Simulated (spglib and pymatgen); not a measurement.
## Ta₃Os₂: one structure

Ta3Os2: orthorhombic, a = 13.9635 Å, b = 13.9720 Å, c = 5.0631 Å, α = 90.00°, β = 90.00°, γ = 90.00°.

Question: Give the spacings of the planes (2 -1 2) and (1 3 -2) and the angle between them.

Answer: d(2 -1 2) = 2.346 Å, d(1 3 -2) = 2.197 Å, angle between normals 146.1°; both lie in the zone [-4 6 7].

Question: Give the spacings of the planes (221) and (031) and the angle between them.

Answer: d(221) = 3.535 Å, d(031) = 3.428 Å, angle between normals 32.3°; both lie in the zone [-1 -2 6].

Question: Give the spacings of the planes (-1 2 2) and (0 -2 3) and the angle between them.

Answer: d(-1 2 2) = 2.346 Å, d(0 -2 3) = 1.641 Å, angle between normals 34.7°; both lie in the zone [10 3 2].

The structure is the DFT-relaxed one (GGA, GGA+U or r2SCAN) of Materials Project entry mp-1218177. Analysis: spglib and pymatgen, 0.01 Å.
